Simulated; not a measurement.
Refining one setting for SiMo₃ (P1, 4 atoms in the cell)

```
CELL_PARAMETERS angstrom
      0.00000     3.34157     3.34157
      3.34157     0.00000     3.34157
      3.34157     3.34157     0.00000
ATOMIC_POSITIONS crystal
  Si 0.00569 0.99745 0.00295
  Mo 0.51224 0.49360 0.48978
  Mo 0.24804 0.24412 0.26183
  Mo 0.73403 0.76483 0.74545
```

Method of the run: PBE (plane waves, PAW).

The starting cell was generated: these elements placed on a structure prototype, without a prior relaxation; it need not be a known phase or ordering of this composition. Its atoms were displaced at random. Spin polarisation is off. In the base run, with a pressure of about -32 GPa the cell is away from its equilibrium volume at this level. The program's pressure includes its estimate of the finite-basis (Pulay) stress.

Held fixed: kpoints.mp_grid.grid = 5 5 5; hamiltonian.xc = pbe; hamiltonian.pseudopotentials = {kind: paw} (the program's default PAW files); scf.occupations.method = fermi_dirac; scf.occupations.width = 0.1 eV.

ΔF is the free energy per atom less that of the last row (840 eV).

The first pressure column holds the program's estimate of the finite-basis (Pulay) stress, which hides part of the cutoff error; the other is without it.

```tsv
basis.ecutwfc	ΔF (meV/atom)	pressure (GPa)	largest force (eV/Å)	pressure at a fixed set of plane waves (GPa)	plane waves	iterations
170 eV	7408.3	-26.54	0.831	-268.40	339	7
210 eV	1893.5	-28.97	0.335	-113.86	531	6
250 eV	394.4	-32.46	0.325	-55.34	645	6
295 eV	55.6	-32.37	0.306	-36.86	869	6
335 eV	7.3	-32.36	0.303	-33.06	1037	6
380 eV	1.39	-32.36	0.302	-32.42	1243	6
420 eV	0.73	-32.36	0.303	-32.39	1459	6
485 eV	0.19	-32.36	0.302	-32.38	1837	6
545 eV	0.06	-32.36	0.302	-32.37	2109	6
630 eV	0.03	-32.36	0.302	-32.37	2733	6
735 eV	0.02	-32.36	0.302	-32.37	3383	6
840 eV	0.00	-32.37	0.302	-32.37	4111	6
```

Pressure within 0.2 GPa of the last row: from basis.ecutwfc = 250 eV on; the one before it is off by 3.4 GPa. The value it settles on is -32.4 GPa at this level of theory and with the other settings as held.

Energy within 10 meV/atom of the last row: from basis.ecutwfc = 335 eV on; the one before it is off by 56 meV/atom.

Keys are those of the program.
